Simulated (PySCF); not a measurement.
Gas-phase reaction: 3 CH3NH2 → 3 NH2 + 5 H + C3H4 (propyne)

Computed with PySCF and rigid-rotor harmonic-oscillator thermochemistry at 1 bar. † marks an energy on the PBE0/def2-TZVP geometry and frequencies. CCSD(T) freezes the core. Open shells (unrestricted): NH2 (multiplicity 2), H (multiplicity 2); the rest are closed-shell singlets. B3LYP is the form with VWN-RPA correlation. CCSD(T) isn't extrapolated to the basis-set limit.

```tsv
level	ΔH°(298 K), kJ
B3LYP/def2-TZVP†	1863
BLYP/def2-TZVP†	[?]
CCSD(T)/def2-TZVPP†	[?]
PBE0/def2-SVP†	[?]
ωB97M-V/def2-TZVP†	1899
ωB97X-V/def2-TZVP†	1905
```

Problem. What belongs in the gaps?

Solution. 
- BLYP/def2-TZVP†, ΔH°(298 K), kJ: 1822
- CCSD(T)/def2-TZVPP†, ΔH°(298 K), kJ: 1865
- PBE0/def2-SVP†, ΔH°(298 K), kJ: 1897
